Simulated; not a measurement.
## Step by step: energy of one form of CoO over another

We look at the energy of one form of CoO over another. The value is E(A) − E(B), in meV per atom.

A: CoO (I-4m2), 4 atoms in the cell; this is a structure built by hand that this text hasn't matched to a measured one; metallic (partly filled levels) with PBE; spin state with PBE: moments up on 1 and down on 1 atoms, net moment 0.0 μB a cell.
```yaml
crystal:
  lattice:
    - [3.20467, 0.00000, 0.00000]
    - [0.00000, 3.20467, 0.00000]
    - [0.00000, 0.00000, 4.40527]
  atoms:
    - { symbol: Co, position: [0.00000, 0.00000, 0.00000] }
    - { symbol: O, position: [0.50000, 0.00000, 0.25000] }
    - { symbol: Co, position: [0.50000, 0.50000, 0.50000] }
    - { symbol: O, position: [0.00000, 0.50000, 0.75000] }
```
Directions of the spins, in the order of the atoms (0 for none): + 0 - 0.

B: CoO (wurtzite, P6₃mc), 4 atoms in the cell; this is a structure built by hand that this text hasn't matched to a measured one; spin state with PBE: moments up on 1 and down on 1 atoms, net moment 0.0 μB a cell.
```xyz
4
Lattice="3.1661 0.0000 0.0000 -1.5831 2.7420 0.0000 0.0000 0.0000 5.2856" Properties=species:S:1:pos:R:3 pbc="T T T"
Co     0.0000     0.0000    -0.0494
O      0.0000     1.8280     0.6852
Co     0.0000     1.8280     2.5934
O      0.0000     0.0000     3.3280
```
Directions of the spins, in the order of the atoms (0 for none): + 0 - 0.

Method: PAW, neutral cells at 0 K with nuclei at rest, on structures from PBE. The program runs with its default PAW set. Other levels take these structures. The lattices are those relaxed with PBE, so at other levels the solids can be strained, which adds to the spread. A dispersion term (D3(BJ), or D4 for r2SCAN) was computed beside these levels and is taken off wherever the name lacks it. The PAW files were made for PBE and serve at the other functionals too. Space groups of crystals are read within 0.01 Å. The d electrons get no Hubbard U. No search over spin orders was made beyond those shown. The spin orders are those of the cells' starts and needn't be alike or lowest, so part of the difference is magnetic. The state moves with the level: A is free of partly filled levels with r2SCAN but metallic or partly filled with PBE.

Total energies of the cells in eV, at zero smearing width. They compare only within one column; the weights balance every element.

```json
[
 {"cell": "A: CoO (I-4m2)", "atoms": "4", "weight": "+1", "r2SCAN": "-11399.51466", "PBE+D3(BJ)": "-11385.92441"},
 {"cell": "B: CoO (wurtzite)", "atoms": "4", "weight": "−1", "r2SCAN": "-11399.40645", "PBE+D3(BJ)": "-11385.77508"}
]
```

r2SCAN: (-11399.51466) − (-11399.40645) = -0.108 eV; dividing by 4 atoms gives -27 meV/atom.

PBE+D3(BJ): (-11385.92441) − (-11385.77508) = -0.149 eV; dividing by 4 atoms gives -37 meV/atom.
